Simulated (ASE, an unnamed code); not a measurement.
One thermal frame of Li2O (antifluorite type), a model cell with F and charge-balancing vacancies on random sites, cell Li62O30F2, with the crystal as the starting point [in the CHGNet run: it stayed crystalline; mean temperature 681 K (target 700 K); density 1.82 g/cm³, volume +9 % from the start crystal's; mean pressure 1.0 GPa against a target of 0], 700 K, computed in the unnamed code (plane waves, PAW) at several levels on the same positions and k-sampling (Γ only); no spin polarisation or spin-orbit coupling.

Warnings of the HSE06 run: stress exchange threshold loose, stress scf threshold loose. 

The frame comes from MD with CHGNet (ASE). The base level is PBE (cutoff 420 eV), whose static pressure on this k-sampling is -1.0 GPa. On the run's last frame a denser k-mesh moved the forces by 0.003 eV/Å rms, the static pressure by -0.02 GPa and the free energy by -2 meV/atom, which is about how far such values are converged. That check is the base level's; hybrids converge more slowly with the size of the cell. Differences between levels on one k-sampling err less than the absolute values. Cutoffs of the other levels: 500 eV for r2SCAN, the files' default (420 eV for most) otherwise. Volume per atom 9.19 Å³.

```csv
level,static pressure less the base's (GPa),rms force change from the base (eV/Å),gap at the supercell's Γ (eV),cost
PBE,0,0,3.26,(base)
r2SCAN,?,?,?,very roughly 50 core-seconds
HSE06,?,0.04,?,about 2.8 core-minutes (a rough figure)
```

Problem. Complete the blanks.

Solution. 
- r2SCAN, static pressure less the base's (GPa): -2.3
- r2SCAN, rms force change from the base (eV/Å): 0.03
- r2SCAN, gap at the supercell's Γ (eV): 3.80
- HSE06, static pressure less the base's (GPa): -2.7
- HSE06, gap at the supercell's Γ (eV): 4.74

The unnamed code is an electronic-structure program.
